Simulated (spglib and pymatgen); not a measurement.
```
CELL_PARAMETERS angstrom
      7.46109     0.00000     0.00000
      0.00000     7.46109     0.00000
      0.00000     0.00000     4.38900
ATOMIC_POSITIONS crystal
  Nd 0.67899 0.17899 0.50000
  Nd 0.32101 0.82101 0.50000
  Nd 0.82101 0.67899 0.50000
  Nd 0.17899 0.32101 0.50000
  Mg 0.50000 0.50000 0.00000
  Mg 0.00000 0.00000 0.00000
  Ge 0.88012 0.38012 0.00000
  Ge 0.11988 0.61988 0.00000
  Ge 0.61988 0.88012 0.00000
  Ge 0.38012 0.11988 0.00000
```

Q: Convert this structure to an XYZ file.

A: 
```xyz
10
Lattice="7.4611 0.0000 0.0000 0.0000 7.4611 0.0000 0.0000 0.0000 4.3890" Properties=species:S:1:pos:R:3 pbc="T T T"
Nd     5.0660     1.3355     2.1945
Nd     2.3951     6.1256     2.1945
Nd     6.1256     5.0660     2.1945
Nd     1.3355     2.3951     2.1945
Mg     3.7305     3.7305     0.0000
Mg     0.0000     0.0000     0.0000
Ge     6.5667     2.8361     0.0000
Ge     0.8944     4.6250     0.0000
Ge     4.6250     6.5667     0.0000
Ge     2.8361     0.8944     0.0000
```

Structure: Materials Project mp-977548, relaxed with DFT. (spglib and pymatgen; tolerance 0.01 Å.)
